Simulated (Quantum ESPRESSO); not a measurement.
Rb2TlInCl6, space group Fm-3m (No. 225):

```
CELL_PARAMETERS angstrom
      0.00000     5.58870     5.58870
      5.58870     0.00000     5.58870
      5.58870     5.58870     0.00000
ATOMIC_POSITIONS crystal
  Rb 0.75000 0.75000 0.75000
  Rb 0.25000 0.25000 0.25000
  Tl 0.50000 0.50000 0.50000
  In 0.00000 0.00000 0.00000
  Cl 0.77198 0.22802 0.22802
  Cl 0.22802 0.77198 0.77198
  Cl 0.22802 0.77198 0.22802
  Cl 0.77198 0.22802 0.77198
  Cl 0.22802 0.22802 0.77198
  Cl 0.77198 0.77198 0.22802
```
The geometry is a computed Materials Project entry, not a measured one. It is Rb2TlInCl6 in Fm-3m; whether this form has been observed was not checked. Stability against distortions was not tested.

```tsv
site	Wyckoff letter	site symmetry
Rb	c	-43m
Tl	b	m-3m
In	a	m-3m
Cl	e	4mm
```

Cores are frozen. Against all-electron runs on small test molecules, this scheme's |Vzz| missed by −3 to −9 % on Cl.

Q: Where does symmetry force the field gradient to vanish or to be axial, and what does a PBE PAW density (pw.x of a modified build of Quantum ESPRESSO, JTH datasets) with the all-electron reconstruction of Petrilli and co-workers give?

A: 
```csv
site,by symmetry,Vzz (a.u.),η_Q
Rb,vanishes (cubic site),0,–
Tl,vanishes (cubic site),0,–
In,vanishes (cubic site),0,–
Cl,"axial, η = 0 (an axis of order 3 or more)",1.298,0.00
```
